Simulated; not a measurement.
Output of an unnamed-code run (abridged):

```
WARN dft: RAYON_NUM_THREADS=1 ignored (pool sized by the plan → 1); use --threads N
Pseudopotentials: kind: paw
Pseudopotential: Hg, paw, valence charge 20
Pseudopotential: I, paw, valence charge 17
Crystal: 6 atoms, lattice volume = 255.163 Å³
Basis set: ecut = 420.4159175005146 eV, 5027 PW (Γ), exchange–correlation on 60×60×192 points (8 copies of the dense FFT grid, shifted against one another)
Bands: 65, of which v1, the nominal top of the filled ones, is band 54 counted from 1 (53 counted from 0)
Symmetry: 2 space group operations
Space group: Cm (ITA 8), of the structure as read, at distance tolerance 6.3e-5 Å
k-points: 4 of 9 (time reversal used)
PAW frozen core: Hg, regenerated for the run's functional, and the local potential with it
PAW frozen core: I, regenerated for the run's functional, and the local potential with it
Initial density: superposition of atomic densities (neutral atoms: chi_scale 0, normalization atom), corrected by the library's trained network
Initial wavefunctions: pseudopotential atomic-orbital guess
Eigensolver: davidson
Functional: x = pbesol(κ = 0.804, μ = 0.12345679012345678), c = pbesol(β = 0.046)
SCF iter   1: F=—  HF=-57066.568890 eV  |F-HF|=—  |Δ(HF+E_count)|=         —  Δρ=1.89e-3  dr2=5.48e-3  ethr=1.77e-3  ⟨swp⟩=8.2  Hψ=1124  notcnv=0  defer=1
all-band conjugate gradients solve this SCF's bands
preconditioner: auto → Resta (q_TF=auto, 2.364 Å⁻¹)
SCF iter   2: F=—  HF=-57066.570649 eV  |F-HF|=—  |Δ(HF+E_count)|=   1.76e-3  Δρ=9.46e-4  dr2=2.46e-3  ethr=5.08e-6  ⟨swp⟩=2.5  Hψ=508  notcnv=0  defer=18
SCF iter   3: F=—  HF=-57066.570498 eV  |F-HF|=—  |Δ(HF+E_count)|=   1.51e-4  Δρ=3.90e-4  dr2=3.27e-4  ethr=2.28e-6  ⟨swp⟩=2.0  Hψ=284  notcnv=0  defer=18
SCF iter   4: F=—  HF=-57066.570658 eV  |F-HF|=—  |Δ(HF+E_count)|=   1.59e-4  Δρ=1.48e-4  dr2=6.43e-5  ethr=3.03e-7  ⟨swp⟩=2.8  Hψ=414  notcnv=0  defer=18
SCF iter   5: F=—  HF=-57066.570707 eV  |F-HF|=—  |Δ(HF+E_count)|=   4.90e-5  Δρ=3.44e-5  dr2=4.60e-6  ethr=5.95e-8  ⟨swp⟩=2.2  Hψ=404  notcnv=0  defer=18
SCF iter   6: F=—  HF=-57066.570712 eV  |F-HF|=—  |Δ(HF+E_count)|=   5.75e-6  Δρ=1.07e-5  dr2=1.07e-6  ethr=4.26e-9  ⟨swp⟩=2.0  Hψ=359  notcnv=0  defer=18
SCF iter   7: F=—  HF=-57066.570713 eV  |F-HF|=—  |Δ(HF+E_count)|=   3.83e-7  Δρ=4.24e-6  dr2=1.45e-7  ethr=9.90e-10  ⟨swp⟩=2.0  Hψ=290  notcnv=0  defer=18
SCF iter   8: F=-57066.570713 eV  HF=-57066.570713 eV  |F-HF|=7.53e-9  |Δ(HF+E_count)|=   5.55e-8  Δρ=1.30e-6  dr2=8.30e-9  ethr=9.26e-11  ⟨swp⟩=14.0  Hψ=1252  notcnv=0
SCF 1 converged in 8 iterations: F = -57066.570713 eV  dr2 = 8.30e-9
SCF converged after 8 iterations
Free energy (F): -57066.570713 eV
Harris-Foulkes:  -57066.570713 eV  (|F-HF|=7.53e-9)
Internal energy: -57066.570713 eV  (E = F + TS)
E sigma→0 (E₀):  -57066.570713 eV
Fermi energy:    5.507132 eV
--- Per-component energies (eV) ---
  E_band       = -2717.489071
  E_kinetic    = 1960.807652
  E_local      = -16640.913926  (includes V_loc(G=0)·N_el)
  E_nonlocal   = -202.193751
  E_hartree    = 7874.695302
  E_xc         = -942.309520
  E_vxc        = -1031.257048  (∫ρ·V_xc dr)
  E_paw        = -38546.654748  (= ΣΔE_a)
  E_vpaw       = -2553.330452  (= ΣTr[D̂ρ^β])
  E_aug_tail   = 0.001833  (compensation charges beyond the density's cutoff)
  E_ewald      = -10572.309425
  E_core_change = 2.305871  (= ΣΔE_core)
  E_smearing   = -0.000000  (= −TS)
  E_closure    = -0.000000  (closes the sum)
  Σ components = -57066.570713   (vs F -57066.570713, Δ=0.00e0)
--- Forces (eV/Å), atoms counted from 1 ---
  atom   1  Hg     0.00000000    -0.37567258    -0.43837424
  atom   2  Hg     0.00000000    -0.00880682     0.01551008
  atom   3  I      0.00000000     0.00842273    -0.04908073
  atom   4  I      0.00000000     0.19849501     0.18358830
  atom   5  I      0.00000000    -0.02076545     0.03757449
  atom   6  I      0.00000000     0.19833103     0.25076731
  max |Σ_I F_I| component: 1.48e-5 eV/Å
--- Stress (GPa, compression-positive) ---
       -0.177478       0.000000       0.000000
        0.000000      -0.108855       0.026529
        0.000000       0.026529      -0.600867
  P = ⅓ Tr σ = -0.2957 GPa (-2.957 kbar)
  The stress holds the Pulay correction. Without it, at fixed plane waves, as pw.x and ABINIT print it: P = -0.3182 GPa
--- Band table (eV) ---
  k-point 0: bands = ["-109.4660", "-109.4583", "-58.0015", "-57.9929", "-57.8061", "-57.8029", "-57.7986", "-57.7953", "-39.5063", "-39.4342", "-39.4341", "-39.4331", "-39.4173", "-39.3675", "-39.3591", "-39.3497", "-39.3473", "-39.3457", [...]
  k-point 1: bands = ["-109.4660", "-109.4583", "-58.0015", "-57.9929", "-57.8062", "-57.8029", "-57.7986", "-57.7954", "-39.5063", "-39.4342", "-39.4340", "-39.4331", "-39.4173", "-39.3675", "-39.3591", "-39.3497", "-39.3472", "-39.3457", [...]
  k-point 2: bands = ["-109.4660", "-109.4583", "-58.0015", "-57.9929", "-57.8062", "-57.8029", "-57.7986", "-57.7954", "-39.5063", "-39.4341", "-39.4340", "-39.4331", "-39.4174", "-39.3674", "-39.3590", "-39.3497", "-39.3471", "-39.3456", [...]
  k-point 3: bands = ["-109.4660", "-109.4583", "-58.0015", "-57.9929", "-57.8062", "-57.8029", "-57.7986", "-57.7954", "-39.5063", "-39.4341", "-39.4340", "-39.4331", "-39.4174", "-39.3674", "-39.3590", "-39.3497", "-39.3471", "-39.3456", [...]
```

The structure:

```
CELL_PARAMETERS angstrom
      2.47054    -3.70807     0.00000
      2.47054     3.70807     0.00000
      0.00000     0.00000    13.92668
ATOMIC_POSITIONS crystal
  Hg 0.65651 0.34349 0.00484
  Hg 0.34349 0.65651 0.50125
  I  0.60265 0.39735 0.63110
  I  0.39735 0.60265 0.13110
  I  0.08497 0.91503 0.37094
  I  0.91503 0.08497 0.87094
```

Write an input that gives this output.

Other spellings and defaults could give the same log, and not every line can be read from it. The input that was run (DFT, PBEsol, plane waves, default PAW files made with PBE):

Input for the unnamed code:
```yaml
crystal:
  lattice:
    - [2.470540, -3.708071, 0.000000]
    - [2.470540, 3.708071, 0.000000]
    - [0.000000, 0.000000, 13.926677]
  atoms:
    - { symbol: Hg, position: [0.656510, 0.343490, 0.004840] }
    - { symbol: Hg, position: [0.343490, 0.656510, 0.501250] }
    - { symbol: I, position: [0.602650, 0.397350, 0.631100] }
    - { symbol: I, position: [0.397350, 0.602650, 0.131100] }
    - { symbol: I, position: [0.084970, 0.915030, 0.370940] }
    - { symbol: I, position: [0.915030, 0.084970, 0.870940] }
basis:
  ecutwfc: 30.9 Ry
kpoints:
  mp_grid: { grid: [3, 3, 1] }
hamiltonian:
  xc: pbesol
  pseudopotentials: { kind: paw }
scf:
  occupations: { method: fermi_dirac, width: 0.0015 Ry }
output:
  forces: true
  eigenvalues: true
  stress: true
```

The starting cell comes from a database of computed structures (which also holds hypothetical and non-ambient phases and stackings), without a prior relaxation at this level. Its lattice was rescaled by up to half a per cent. One atom was moved a little off its site on purpose. Spin-orbit coupling is off. The unnamed code's pressure includes its estimate of the finite-basis (Pulay) stress.

The unnamed code is an electronic-structure program.
